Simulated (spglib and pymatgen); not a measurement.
```
DyNiAs
1.0
    4.03099     0.00000     0.00000
   -2.01550     3.49094     0.00000
    0.00000     0.00000    15.31879
Dy Ni As
4 4 4
Cartesian
  0.00000   0.00000  11.48909
  0.00000   0.00000   3.82970
  0.00000   0.00000   7.65939
  0.00000   0.00000   0.00000
  2.01550   1.16365   9.71564
  0.00000   2.32729   5.60315
  0.00000   2.32729   2.05624
  2.01550   1.16365  13.26255
  2.01550   1.16365   1.85112
  0.00000   2.32729  13.46767
  0.00000   2.32729   9.51052
  2.01550   1.16365   5.80827
```

**Question.** Give the reciprocal lattice vectors (with 2π) and the volume of the Brillouin zone.

**Answer.** rows in 1/Å:
```
1.5587  0.8999  0.0000
0.0000  1.7999  0.0000
0.0000  0.0000  0.4102
```

Zone volume 1.151 Å⁻³.

**Question.** Reduce the Γ-centred 6×6×2 Monkhorst–Pack mesh by symmetry and time reversal: how many points are left?

**Answer.** 14 of 72.

Structure: Materials Project mp-1212806, relaxed with DFT. (spglib and pymatgen; tolerance 0.01 Å.)
